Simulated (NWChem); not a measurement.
Molecule: CH₅BO₂S; SMILES COB(O)S

```xyz
10

B     -0.5972    -0.0886     0.0485
O     -1.8457    -0.6012     0.1957
H     -1.9035    -1.5526     0.0907
O     -0.4663     1.2486     0.1892
C      0.7519     1.9288     0.0661
H      1.1925     1.7994    -0.9378
H      0.5671     3.0002     0.2275
H      1.4884     1.5865     0.8138
S      0.9060    -1.0940    -0.3266
H      0.3006    -2.2985    -0.3702
```
Atoms are numbered in this order, from 1.

Computed with NWChem. Pople sets run with spherical d functions. Geometry: optimised at PBE0/def2-SVP. B3LYP is NWChem's, with the RPA form of VWN correlation. GIAO values for the isolated, static molecule; σ is the absolute isotropic shielding, δ = σ(reference) − σ with the isolated reference molecule computed at the same levels (11B: boron trifluoride, 13C: tetramethylsilane, 1H: tetramethylsilane, 17O: water).

```tsv
level	δ B1 (ppm)	δ H3 (ppm)	δ O4 (ppm)	δ C5 (ppm)	δ H6 (rotor mean) (ppm)	σ S9 (ppm)	δ H10 (ppm)
KT2/pcSseg-1	15.4	2.90	113.9	54.3	3.63	657.3	0.51
B3LYP/6-311G**	18.1	2.83	120.7	53.3	3.56	637.8	0.46
PBE0/pcSseg-1	17.0	3.08	110.2	53.5	3.57	652.8	0.71
```
